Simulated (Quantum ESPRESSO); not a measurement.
Cs₃TlBr₆, space group Fm-3m (No. 225):

```
Cs3TlBr6
1.0
    0.00000     6.18515     6.18515
    6.18515     0.00000     6.18515
    6.18515     6.18515     0.00000
Cs Tl Br
3 1 6
Direct
  0.75000   0.75000   0.75000
  0.25000   0.25000   0.25000
  0.50000   0.50000   0.50000
  0.00000   0.00000   0.00000
  0.77484   0.22516   0.22516
  0.22516   0.77484   0.77484
  0.22516   0.77484   0.22516
  0.77484   0.22516   0.77484
  0.22516   0.22516   0.77484
  0.77484   0.77484   0.22516
```
Geometry: a computed entry of the Materials Project; it was not checked against measured cells. It is Cs3TlBr6 in Fm-3m; whether this form has been observed was not checked. Stability against distortions was not tested.

| site | Wyckoff letter | site symmetry |
|---|---|---|
| Cs1 | c | -43m |
| Cs2 | b | m-3m |
| Tl | a | m-3m |
| Br | e | 4mm |

Cores are frozen. Against all-electron runs on small test molecules, this scheme's |Vzz| missed by −5 % on Br.

Task: Where does symmetry force the field gradient to vanish or to be axial, and what does PBE PAW (JTH datasets; density from pw.x of a modified build of Quantum ESPRESSO, gradients reconstructed from it by a script) give?

Result: 
```json
[
 {"site": "Cs1", "by symmetry": "vanishes (cubic site)", "Vzz (a.u.)": "0", "η_Q": "–"},
 {"site": "Cs2", "by symmetry": "vanishes (cubic site)", "Vzz (a.u.)": "0", "η_Q": "–"},
 {"site": "Tl", "by symmetry": "vanishes (cubic site)", "Vzz (a.u.)": "0", "η_Q": "–"},
 {"site": "Br", "by symmetry": "axial, η = 0 (an axis of order 3 or more)", "Vzz (a.u.)": "2.842", "η_Q": "0.00"}
]
```
